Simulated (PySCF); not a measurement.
Gas-phase reaction: 3 GeCl₂ + 2 F₂ → 2 GeCl₃ + GeF₄

Computed with PySCF and rigid-rotor harmonic-oscillator thermochemistry at 1 bar. † marks an energy on the PBE0/def2-TZVP geometry and frequencies; other levels use their own. MP2 freezes the core. 6-31G* has spherical d functions here. Open shells (unrestricted): GeCl₃ (multiplicity 2); the rest are closed-shell singlets. B3LYP is the form with VWN-RPA correlation. Ge: all electrons, no relativistic terms. GeCl₃: computed as isolated molecules; such fragments, hydroxides, amides, oligomers or adducts are transient or little studied in the gas. MP2 isn't extrapolated to the basis-set limit; its ΔH°(298 K) is -1297.9 kJ in def2-SVP and -1314.5 kJ in def2-TZVPP. The harmonic model lacks anharmonicity and excited electronic states, which grow with temperature; levels with a mode under 35 cm⁻¹ are left out.

ΔH° and ΔS° at 298 K: B3LYP/6-31G* -1071 kJ, -313 J/K; HF/6-31G* -1294 kJ, -323 J/K; MP2/def2-TZVPP† -1314 kJ, -315 J/K; PBE0/def2-QZVP† -1197 kJ, -315 J/K.

With the heat capacities included, give log10 K (1 bar) at 1000, 1200, 1600, 2000, 2500 K from B3LYP/6-31G*, HF/6-31G*, MP2/def2-TZVPP†, PBE0/def2-QZVP†.


| T (K) | B3LYP/6-31G* | HF/6-31G* | MP2/def2-TZVPP† | PBE0/def2-QZVP† |
|---|---|---|---|---|
| 1000 | 40.1 | 51.2 | 52.7 | 46.6 |
| 1200 | 30.9 | 40.0 | 41.4 | 36.3 |
| 1600 | 19.5 | 26.2 | 27.4 | 23.5 |
| 2000 | 12.8 | 18.0 | 19.0 | 15.9 |
| 2500 | 7.4 | 11.5 | 12.4 | 9.9 |
